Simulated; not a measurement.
Worked example: self-consistent single point of a sheet of SnTe (4 atoms in the cell) in the unnamed code.

Computed with r2SCAN, default PAW files made with PBE (plane waves; the unnamed code).

```yaml
crystal:
  lattice:
    - [4.28331, 0.00000, 0.00000]
    - [-2.14166, 3.70946, 0.00000]
    - [0.00000, 0.00000, 19.49059]
  atoms:
    - { symbol: Sn, position: [0.67217, 0.32904, 0.42560] }
    - { symbol: Sn, position: [0.66646, 0.33576, 0.57467] }
    - { symbol: Te, position: [0.32454, 0.66455, 0.35939] }
    - { symbol: Te, position: [0.33683, 0.67065, 0.64034] }
```

Reference input (self-consistent single point, DFT, PBEsol, plane waves, default PAW files made with PBE): kpoints.mp_grid.grid = 7 7 1; hamiltonian.xc = pbesol; hamiltonian.pseudopotentials = {kind: paw} (the program's default PAW files); scf.occupations.method = cold; scf.occupations.width = 0.272 eV. This run's input differs from it in these lines:

Input for the unnamed code:
```diff
@@ -13,3 +13,3 @@
 hamiltonian:
-  xc: pbesol
+  xc: r2scan
   pseudopotentials: { kind: paw }
```

Output (repeated stretches shortened):

```
SCF iter   1: F=—  HF=-26066.159160 eV  |F-HF|=—  |Δ(HF+E_count)|=         —  Δρ=3.11e-3  dr2=1.13e-1  dr2_τ=5.33e-3  ethr=1.77e-3  ⟨swp⟩=7.9  Hψ=3995  notcnv=0
all-band conjugate gradients solve this SCF's bands
preconditioner: auto → LDOS
SCF iter   2: F=—  HF=-26066.176855 eV  |F-HF|=—  |Δ(HF+E_count)|=   1.77e-2  S|Δr|=    0.00e0  Δρ=2.67e-3  dr2=2.76e-2  dr2_τ=7.82e-4  ethr=1.88e-4  ⟨swp⟩=2.0  Hψ=1823  notcnv=0  defer=19
   [... lines left out ...]
SCF iter   6: F=—  HF=-26066.170042 eV  |F-HF|=—  |Δ(HF+E_count)|=   5.58e-5  S|Δr|=    0.00e0  Δρ=2.94e-5  dr2=2.10e-6  dr2_τ=4.39e-8  ethr=1.43e-7  ⟨swp⟩=2.3  Hψ=1284  notcnv=0  defer=16
SCF iter   7: F=—  HF=-26066.170045 eV  |F-HF|=—  |Δ(HF+E_count)|=   2.84e-6  S|Δr|=    0.00e0  Δρ=9.11e-6  dr2=3.62e-7  dr2_τ=1.01e-8  ethr=3.50e-9  ⟨swp⟩=2.4  Hψ=1660  notcnv=0  defer=16
SCF iter   8: F=-26066.170045 eV  HF=-26066.170045 eV  |F-HF|=4.00e-8  |Δ(HF+E_count)|=   5.54e-8  S|Δr|=    0.00e0  Δρ=4.60e-6  dr2=8.55e-8  dr2_τ=3.28e-9  ethr=1.67e-10  ⟨swp⟩=13.7  Hψ=4616  notcnv=0
SCF 1 converged in 8 iterations: F = -26066.170045 eV  dr2 = 8.55e-8
Stability not checked (fill_not_monotonic)
Free energy (F): -26066.170045 eV
Internal energy: -26066.161961 eV  (E = F + TS)
E sigma→0 (E₀):  -26066.167350 eV
Entropy (-TS):   -0.008084 eV (-2.021 meV/atom)
Fermi energy:    1.575122 eV
--- Forces (eV/Å), atoms counted from 1 ---
  atom   1  Sn    -0.38954274     0.01343284     0.31489786
  atom   2  Sn     0.08121801     0.05036600    -0.34394004
  atom   3  Te     0.38959041    -0.04583475    -1.75845426
  atom   4  Te    -0.08128490    -0.01796336     1.78749427
--- Stress (GPa, compression-positive) ---
        3.316230       0.256699      -0.314074
        0.256699       3.431369       0.067392
       -0.314076       0.067391       4.527452
  P = ⅓ Tr σ = 3.7584 GPa (37.584 kbar)
  The stress holds the Pulay correction. Without it, at fixed plane waves, as pw.x and ABINIT print it: P = 3.7536 GPa
```

The run converged in 8 iterations. Against the reference run the largest force goes from 1.565 to 1.802 eV/Å. The full log also holds: “WARN basis.ecutwfc = 500 eV, the default”.

The starting cell was generated: these elements placed on a structure prototype, without a prior relaxation; it need not be a known phase or ordering of this composition. Its atoms were displaced at random. Spin-orbit coupling is off. Forces in this geometry exceed 1 eV/Å.

Cost on one core of a shared machine: roughly 70 s.
